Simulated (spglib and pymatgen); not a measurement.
Space group Pm-3n (No. 223); a = b = c = 4.853 Å, α = β = γ = 90.00°

```csv
atom,site,symmetry,x,y,z
V,6c,-4m.2,0.0000,0.5000,0.2500
Au,2a,m-3.,0.0000,0.0000,0.0000
```

**Question.** Generate every atomic position in the conventional cell.

**Answer.** 8 atoms, in fractional coordinates:

```json
[
 {"atom": "V", "x": "0.0000", "y": "0.5000", "z": "0.2500"},
 {"atom": "V", "x": "0.0000", "y": "0.5000", "z": "0.7500"},
 {"atom": "V", "x": "0.2500", "y": "0.0000", "z": "0.5000"},
 {"atom": "V", "x": "0.5000", "y": "0.2500", "z": "0.0000"},
 {"atom": "V", "x": "0.5000", "y": "0.7500", "z": "0.0000"},
 {"atom": "V", "x": "0.7500", "y": "0.0000", "z": "0.5000"},
 {"atom": "Au", "x": "0.0000", "y": "0.0000", "z": "0.0000"},
 {"atom": "Au", "x": "0.5000", "y": "0.5000", "z": "0.5000"}
]
```

Structure: Materials Project mp-839, relaxed with DFT. By spglib and pymatgen, symprec 0.01 Å.
